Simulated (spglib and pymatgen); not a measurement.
Cs$_{2}$ZnFe(CN)$_{6}$ in Fm-3m

Space group Fm-3m (No. 225); a = b = c = 10.452 Å, α = β = γ = 90.00°

```tsv
atom	site	symmetry	x	y	z
Cs	8c	-43m	0.2500	0.2500	0.2500
Zn	4b	m-3m	0.5000	0.5000	0.5000
Fe	4a	m-3m	0.0000	0.0000	0.0000
C	24e	4m.m	0.0000	0.0000	0.1802
N	24e	4m.m	0.0000	0.0000	0.2932
```

**Question.** Do the factor-group analysis of the Γ-point phonons.

**Answer.** Point group m-3m, 16 atoms in the primitive cell, 48 modes. Γ = 2A1g + 2Eg + 2T1g + 3T2g + 7T1u + 2T2u. Acoustic: T1u. IR active: 6T1u. Raman active: 2A1g + 2Eg + 3T2g. Silent: 2T1g + 2T2u. (Labels as in phonopy's character tables, standard setting.)

Structure: Materials Project mp-570545, relaxed with DFT. Worked out with spglib and pymatgen to 0.01 Å.
